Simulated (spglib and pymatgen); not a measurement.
BaGd$_{2}$Si$_{3}$O$_{10}$ in P2₁/m

```cif
data_Ba2Gd4O20Si6
_chemical_formula_sum 'Ba2 Gd4 Si6 O20'
_space_group_name_H-M_alt 'P21/m'
_space_group_IT_number 11
_space_group_name_Hall '-P 2yb'
_cell_length_a 5.45022
_cell_length_b 12.25365
_cell_length_c 6.94673
_cell_angle_alpha 90.000
_cell_angle_beta 106.378
_cell_angle_gamma 90.000
loop_
_atom_site_label
_atom_site_type_symbol
_atom_site_symmetry_multiplicity
_atom_site_Wyckoff_symbol
_atom_site_fract_x
_atom_site_fract_y
_atom_site_fract_z
_atom_site_occupancy
Ba1 Ba 2 e 0.23840 0.25000 0.98200 1
Gd1 Gd 4 f 0.83920 0.09760 0.31290 1
Si1 Si 2 e 0.41430 0.25000 0.51010 1
Si2 Si 4 f 0.30470 0.56400 0.21520 1
O1 O 2 e 0.62050 0.25000 0.38280 1
O2 O 2 e 0.12320 0.25000 0.36590 1
O3 O 4 f 0.45070 0.14280 0.65820 1
O4 O 4 f 0.42500 0.05310 0.18920 1
O5 O 4 f 0.17060 0.62610 0.00750 1
O6 O 4 f 0.10120 0.55460 0.34890 1
```

Do the factor-group analysis of the Γ-point phonons.

Point group 2/m, 32 atoms in the primitive cell, 96 modes. Γ = 26Ag + 22Bg + 22Au + 26Bu. Acoustic: Au + 2Bu. IR active: 21Au + 24Bu. Raman active: 26Ag + 22Bg. Silent: none. (Labels as in phonopy's character tables, standard setting.)

Which tensor components does the point group allow?


```
Property                                                                                                    Result
------------------------  ----------------------------------------------------------------------------------------
Point group                                                                                                    2/m
Centre of inversion                                                                                            yes
Chiral (Sohncke) group                                                                                          no
Spontaneous polarisation                                                                                 forbidden
Dielectric tensor                                                       4 independent; non-zero ε11, ε22, ε33, ε13
Piezoelectric tensor                                                                                      all zero
Elastic tensor            13 independent; non-zero C11, C12, C13, C15, C22, C23, C25, C33, C35, C44, C46, C55, C66
```

(Cartesian frame: b along y, a along x; Voigt indices.)

The structure is the DFT-relaxed one (GGA, GGA+U or r2SCAN) of Materials Project entry mp-1197749. (spglib and pymatgen; tolerance 0.01 Å.)
